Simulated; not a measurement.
Worked example: self-consistent single point of a (001) slab of ZrC (cut from a parent of space group no. 225; 8 atoms in the cell) in the unnamed code.

Computed with PBE-D3BJ (plane waves, PAW; the unnamed code).

```
CELL_PARAMETERS angstrom
      3.39882     0.00000     0.00000
     -3.39882     3.39882     0.00000
      0.00000     0.00000    19.06930
ATOMIC_POSITIONS crystal
  C  0.00000 0.50000 0.43821
  C  0.00000 0.00000 0.31464
  C  0.00000 0.50000 0.68536
  C  0.00000 0.00000 0.56178
  Zr 0.00000 0.00000 0.43821
  Zr 0.00000 0.50000 0.31464
  Zr 0.00000 0.00000 0.68536
  Zr 0.00000 0.50000 0.56178
```

Reference input (self-consistent single point, DFT, PBE, plane waves, default PAW files): kpoints.mp_grid.grid = 11 11 1; hamiltonian.xc = pbe; hamiltonian.pseudopotentials = {kind: paw} (the program's default PAW files); scf.occupations.method = fermi_dirac; scf.occupations.width = 0.1 eV. This run's input differs from it in these lines:

```diff
@@ -18,2 +18,3 @@
   xc: pbe
+  dispersion: d3bj
   pseudopotentials: { kind: paw }
```

Output (repeated stretches shortened):

```
SCF iter   1: F=—  HF=-17745.589799 eV  |F-HF|=—  |Δ(HF+E_count)|=         —  Δρ=2.75e-3  dr2=1.01e-1  ethr=1.77e-3  ⟨swp⟩=6.9  Hψ=3721  notcnv=0
all-band conjugate gradients solve this SCF's bands
preconditioner: auto → LDOS
SCF iter   2: F=—  HF=-17745.599786 eV  |F-HF|=—  |Δ(HF+E_count)|=   9.99e-3  Δρ=3.18e-3  dr2=1.70e-1  ethr=1.58e-4  ⟨swp⟩=2.2  Hψ=1542  notcnv=0  defer=8
   [... lines left out ...]
SCF iter   4: F=—  HF=-17745.581006 eV  |F-HF|=—  |Δ(HF+E_count)|=   3.49e-4  Δρ=2.66e-4  dr2=2.69e-4  ethr=4.56e-6  ⟨swp⟩=2.0  Hψ=1186  notcnv=0  defer=8
SCF iter   5: F=—  HF=-17745.580953 eV  |F-HF|=—  |Δ(HF+E_count)|=   5.28e-5  Δρ=4.24e-5  dr2=4.88e-6  ethr=4.21e-7  ⟨swp⟩=2.1  Hψ=1191  notcnv=0  defer=8
SCF iter   6: F=—  HF=-17745.581182 eV  |F-HF|=—  |Δ(HF+E_count)|=   2.29e-4  Δρ=1.96e-5  dr2=1.41e-6  ethr=7.62e-9  ⟨swp⟩=3.1  Hψ=1708  notcnv=0  defer=5
SCF iter   7: F=-17745.581182 eV  HF=-17745.581182 eV  |F-HF|=1.09e-8  |Δ(HF+E_count)|=   1.49e-7  Δρ=5.67e-6  dr2=6.24e-8  ethr=1.56e-10  ⟨swp⟩=8.7  Hψ=4240  notcnv=0
SCF 1 converged in 7 iterations: F = -17745.581182 eV  dr2 = 6.24e-8
Free energy (F): -17745.581182 eV
Internal energy: -17745.536719 eV  (E = F + TS)
E sigma→0 (E₀):  -17745.558950 eV
Entropy (-TS):   -0.044463 eV (-5.558 meV/atom)
Fermi energy:    5.172798 eV
--- Forces (eV/Å), atoms counted from 1 ---
  atom   1  C      0.00000000     0.00000000    -0.54935073
  atom   2  C      0.00000000     0.00000000    -0.24506190
  atom   3  C      0.00000000     0.00000000     0.24506190
  atom   4  C      0.00000000    -0.00000000     0.54935073
  atom   5  Zr     0.00000000     0.00000000     0.12016186
  atom   6  Zr     0.00000000     0.00000000     1.50848313
  atom   7  Zr     0.00000000     0.00000000    -1.50848313
  atom   8  Zr     0.00000000     0.00000000    -0.12016186
--- Stress (GPa, compression-positive) ---
      -10.502572       0.000000       0.000000
        0.000000     -10.502572       0.000000
        0.000000       0.000000      -5.802024
  P = ⅓ Tr σ = -8.9357 GPa (-89.357 kbar)
  The stress holds the Pulay correction. Without it, at fixed plane waves, as pw.x and ABINIT print it: P = -9.0324 GPa
```

The run converged in 7 iterations. Against the reference run the largest force goes from 1.371 to 1.508 eV/Å.

The starting cell comes from a database of computed structures (which also holds hypothetical and non-ambient phases and stackings), without a prior relaxation at this level. The slab is cut from that crystal, and its faces are unrelaxed. Its lattice was rescaled in the plane by a random factor within 2.5 % of one. Spin polarisation is off, though cut faces can carry moments; the slab shows no gap. Forces in this geometry exceed 1 eV/Å.

Keys are those of the unnamed code.
